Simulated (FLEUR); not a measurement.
Worked example: self-consistent single point of CsI (P1, 2 atoms in the cell) in FLEUR.

Method of the run: FLEUR with PBE, all-electron FLAPW (FLEUR), scalar-relativistic valence.

The change in words: atoms moved at random. Reference geometry:
```
CELL_PARAMETERS angstrom
      4.57000     0.00000     0.00000
      0.00000     4.57000     0.00000
      0.00000     0.00000     4.57000
ATOMIC_POSITIONS crystal
  Cs 0.00000 0.00000 0.00000
  I  0.50000 0.50000 0.50000
```

Reference input (self-consistent single point, DFT, PBE, all-electron FLAPW (FLEUR), scalar-relativistic valence): Kmax = 3.8 1/bohr; GmaxXC = 15.2 1/bohr; xcFunctional = pbe; jspins = 1; l_soc = F; mode = hist; fermiSmearingEnergy = 0.00036749 Htr; mesh (inpgen div1-3) = 4 4 4; inpgen gamma flag = true; Gmax = 15.2 1/bohr; numbands = 0; maxIterBroyd = 40. This run's input differs from it in these lines:

```diff
@@ -10,4 +10,4 @@
 2
-55 0.0000000000 0.0000000000 0.0000000000
-53 0.5000000000 0.5000000000 0.5000000000
+55 -0.0019840000 -0.0004750000 -0.0040440000
+53 0.5019840000 0.5004750000 0.5040440000
 
@@ -77,3 +77,3 @@
       <atomGroup species="Cesium (Cs)">
-         <relPos label="                   1">.0000000000 .0000000000 .0000000000</relPos>
+         <relPos label="                   1">-.0019840000 -.0004750000 -.0040440000</relPos>
          <force calculate="T" relaxXYZ="TTT"/>
@@ -81,3 +81,3 @@
       <atomGroup species="Iodine (I)">
-         <relPos label="                   2">1.000/2.000 1.000/2.000 1.000/2.000</relPos>
+         <relPos label="                   2">-.4980160000 -.4995250000 -.4959560000</relPos>
          <force calculate="T" relaxXYZ="TTT"/>
```

Output (repeated stretches shortened):

```
 Iteration:     1   Distance:       3.01985641 me/bohr^3
 Iteration:     2   Distance:       2.78835673 me/bohr^3
 Iteration:     3   Distance:       1.42629266 me/bohr^3
 Iteration:     4   Distance:       0.55713567 me/bohr^3
 Iteration:     5   Distance:       0.43796458 me/bohr^3
   [... 7 lines left out ...]
 Iteration:    13   Distance:       0.00004941 me/bohr^3
 Iteration:    14   Distance:       0.00001666 me/bohr^3
 Iteration:    15   Distance:       0.00001069 me/bohr^3
 Iteration:    16   Distance:       0.00000182 me/bohr^3
 Reset of history
 Run finished successfully
 Stop message:
   Structural relaxation: new displacements generated

[file out, last iteration]
             iter=     17
[...]
          total density-effective poten   -2.4958289870E+04
          total charge density-energy d   -3.7448087435E+02
 Updated energy parameters for spin:           1
[...]
 fermi energy and band-weighting factors:

[...]
FERMIE:
          first approx. to ef    (T=0)  :   0.114899 htr   (energy of the highest occ. eigenvalue)
          number of occ. states  (T=0)  :        468
          first approx. to seigv (T=0)  : -16.752082 htr
          sum of weights of occ. states :  13.000000
          sum of semicore charge        :   0.000000 e
FERHIS:  Fermi-Energy by histogram:
          bandgap                     :   0.143764 htr
   [... lines left out ...]
          charge neutrality (T=0)     :   0.000000    (zero if the highest occ. eigenvalue is "entirely" occupied)
 Direct bandgap for spin            1 :   0.14690557814742705       Htr
 ---->    free energy=                    -14909.4734916851 htr
   [... lines left out ...]
      extrapolation for T->0
 ---->    total electron energy=          -14909.4734916851 htr
 ***** TOTAL FORCES ON ATOMS *****
 TOTAL FORCE FOR ATOM TYPE=  1  X= -0.017   Y= -0.004   Z= -0.035
                       FX_TOT= 0.000279 FY_TOT= 0.000067 FZ_TOT= 0.000566
 TOTAL FORCE FOR ATOM TYPE=  2  X= -4.301   Y= -4.314   Z= -4.283
                       FX_TOT=-0.000275 FY_TOT=-0.000066 FZ_TOT=-0.000558
```

The run converged in 16 iterations. FLEUR gives forces in its relaxation mode, with a further iteration, so its stop message speaks of a relaxation. Against the reference run the free energy hardly moves (within 1 meV/atom), the largest force goes from 0.000 to 0.033 eV/Å and the gap on the mesh stays at 3.912 eV.

The starting cell has typed, rounded lattice constants, without a prior relaxation at this level. For this run, on top of that: atoms moved at random. Spin-orbit coupling is off. Values depend on the basis (sphere radii, cutoffs, local orbitals), which need not be converged.

Cost on one core of a shared machine: roughly 7 min.
